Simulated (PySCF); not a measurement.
Gas-phase reaction: (CH₃)₃Si + 4 Cl = (CH₃)₂SiCl₂ + CH₂Cl₂ + H

Computed with PySCF and rigid-rotor harmonic-oscillator thermochemistry at 1 bar. † marks an energy on the PBE0/def2-TZVP geometry and frequencies; other levels use their own. MP2 freezes the core. Open shells (unrestricted): (CH₃)₃Si (multiplicity 2), Cl (multiplicity 2), H (multiplicity 2); the rest are closed-shell singlets. Spin-orbit splitting is ignored; it lowers the true energy and changes the entropy of Cl. (CH₃)₃Si: computed as isolated molecules; such fragments, hydroxides, amides, oligomers or adducts are transient or little studied in the gas. MP2 isn't extrapolated to the basis-set limit.

```tsv
level	ΔH°(298 K), kJ
HF/def2-TZVP†	-555
MP2/def2-SVP†	?
MP2/def2-TZVPP†	-897
PBE/def2-SVP	?
PBE/def2-TZVP†	?
PBE0/def2-SVP†	-830
ωB97M-V/def2-TZVP†	-883
ωB97X-V/def2-TZVP†	?
```

Task: Some entries are withheld; supply them.

Result: 
- MP2/def2-SVP†, ΔH°(298 K), kJ: -792
- PBE/def2-SVP, ΔH°(298 K), kJ: -868
- PBE/def2-TZVP†, ΔH°(298 K), kJ: -881
- ωB97X-V/def2-TZVP†, ΔH°(298 K), kJ: -869
